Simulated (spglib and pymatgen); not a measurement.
This cell was written in a non-standard basis with a shifted origin.

```yaml
crystal:
  lattice:
    - [-1.87521, 3.15169, -6.63902]
    - [-4.74026, -1.60661, 5.69867]
    - [-3.06221, 6.23627, -5.72502]
  atoms:
    - { symbol: Se, position: [0.29290, 0.78697, 0.58050] }
    - { symbol: Se, position: [0.87624, 0.20364, 0.91383] }
    - { symbol: Se, position: [0.79290, 0.28697, 0.58050] }
    - { symbol: Se, position: [0.37624, 0.70364, 0.91383] }
    - { symbol: Ti, position: [0.08457, 0.99531, 0.24716] }
    - { symbol: Ti, position: [0.33457, 0.74531, 0.24716] }
    - { symbol: Ti, position: [0.58457, 0.49531, 0.24716] }
    - { symbol: Ti, position: [0.83457, 0.24531, 0.24716] }
```

**Question.** What is the symmetry of this crystal? Give space group, standard cell and sites.

**Answer.** Hexagonal, point group 6/mmm, Pearson symbol hP4, NiAs type structure; the primitive cell holds 4 atoms. Sites, in one of the equivalent choices of origin:

Space group P6₃/mmc (No. 194); a = b = 3.4291 Å, c = 6.7651 Å, α = β = 90.00°, γ = 120.00°

```tsv
atom	site	symmetry	x	y	z
Ti	2a	-3m.	0.0000	0.0000	0.0000
Se	2c	-6m2	0.3333	0.6667	0.2500
```

Structure: Materials Project mp-568789, relaxed with DFT. By spglib and pymatgen, symprec 0.01 Å.
